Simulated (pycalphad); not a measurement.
Computed with pycalphad from the COST 507 light-alloy database (1999), at 1 atm. No gas phase is included, though pure Al would boil below 2777 °C. The data set is of 1999 and partly superseded. Kinetics are ignored, which matters at the lower temperatures.

How does the equilibrium phase assembly of Al-20.4Ta (at.%) change on cooling from 2777 °C to 227 °C?


```
T (°C)        phases above        phases below
------  ------------------  ------------------
1618.8              LIQUID  AL3M_D022 + LIQUID
660.9   AL3M_D022 + LIQUID  AL3M_D022 + FCC_A1
```
Changes were sought between steps of 50 K, so a narrower field can be missed.

Database names, with the compositions (at.%) that they take in these runs: AL3M_D022: Al 75 Ta 25. FCC_A1 is fcc.
